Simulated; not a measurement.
Input and output of a self-consistent single point for Ca₂TiO₄ (I4/mmm, 7 atoms in the cell) (unnamed code).

Computed with HSE06, default PAW files made with PBE (plane waves; the unnamed code).

```
CELL_PARAMETERS angstrom
     -1.88471     1.88471     5.85877
      1.88471    -1.88471     5.85877
      1.88471     1.88471    -5.85877
ATOMIC_POSITIONS crystal
  Ca 0.35328 0.35328 0.00000
  Ca 0.64672 0.64672 0.00000
  Ti 0.00000 0.00000 0.00000
  O  0.00000 0.50000 0.50000
  O  0.50000 0.00000 0.50000
  O  0.16602 0.16602 0.00000
  O  0.83398 0.83398 0.00000
```

Reference input (self-consistent single point, DFT, HSE06, plane waves, default PAW files made with PBE): basis.ecutwfc = 420 eV; kpoints.mp_grid.grid = 4 4 4; hamiltonian.xc = hse06; hamiltonian.pseudopotentials = {kind: paw} (the program's default PAW files); scf.occupations.method = fixed. This run's input differs from it in these lines:

Input for the unnamed code:
```diff
@@ -14,3 +14,3 @@
 basis:
-  ecutwfc: 420.0
+  ecutwfc: 485.0
 kpoints:
```

The program printed (abridged):

```
   [... inner SCF lines left out ...]
SCF 1 stopped early in 3 iterations: F = -8414.467980 eV  dr2 = 1.81e-4
Functional: x = pbe(κ = 0.804, μ = 0.2195149727645171) + 0.25 (exact − pbe) at short range (hse, ω = 0.20786987370883472 Å⁻¹), c = pbe(β = 0.06672455060314922); HSE06 as pw.x's `hse` composes it (authors' and Libxc's form: `xc: wpbeh`)
Exchange kernel: α = 0.2500, screened, ω = 0.2079 Å⁻¹, Wigner–Seitz truncation, v(0) = 1034.4401 eV·Å³, q-mesh 4×4×4, nearest image of the exchange supercell L = 15.08 Å, pair-density grid 27×27×45, without the augmentation charges, whose exchange [...]
SCF 2 stopped early in 7 iterations: F = -8415.087491 eV  dr2 = 7.38e-6
hybrid outer 1: dexx = +4.310e-2 eV, tail = 9.63e-5 eV
Exchange kernel: α = 0.2500, screened, ω = 0.2079 Å⁻¹, Wigner–Seitz truncation, v(0) = 1034.4401 eV·Å³, q-mesh 4×4×4, nearest image of the exchange supercell L = 15.08 Å, pair-density grid 27×27×45, without the augmentation charges, whose exchange [...]
SCF 3 converged in 6 iterations: F = -8415.086745 eV  dr2 = 5.83e-10
hybrid outer 2: dexx = +2.017e-6 eV, tail = 2.64e-8 eV, Δε = 5.12e-3 eV (about 1.01e-4 eV left of the loop's levels), ΔF = 9.59e-3 eV/Å (tail 8.80e-4)
the search or the solves at the SCF's close seem to have found levels that the self-consistency loop had missed (the run counts 1) …
hybrid SCF converged: 2 outer / 13 inner (+3 warm-up), last move |dexx| = 2.02e-6 eV, tail = 2.64e-8 eV
Stability not checked (fock_operator)
Free energy (F): -8415.086745 eV
Frozen-core exchange: fock
Internal energy: -8415.086745 eV  (E = F + TS)
E sigma→0 (E₀):  -8415.086745 eV
Fermi energy:    8.056748 eV
--- Forces (eV/Å), atoms counted from 1 ---
   [... lines left out ...]
  atom   7  O     -0.00000000     0.00000000     0.00765824
--- Stress (GPa, compression-positive) ---
        5.838013       0.000000       0.000000
        0.000000       5.838013      -0.000000
        0.000000      -0.000000       6.642632
  P = ⅓ Tr σ = 6.1062 GPa (61.062 kbar)
  The stress holds the Pulay correction. Without it, at fixed plane waves, as pw.x and ABINIT print it: P = 6.0889 GPa
```

The run converged, with 16 iterations in all over 3 SCF loops. Against the reference run the free energy drops by 2.0 meV/atom, the pressure moves little (6.10 to 6.11 GPa), the largest force stays at 0.091 eV/Å and the gap on the mesh moves little (3.543 to 3.542 eV).

The starting cell comes from a database of computed structures (which also holds hypothetical and non-ambient phases and stackings), without a prior relaxation at this level. Its lattice was rescaled by a random factor within 2.5 % of one. The unnamed code's pressure includes its estimate of the finite-basis (Pulay) stress.

Cost on one core of a shared machine: roughly 70 s.
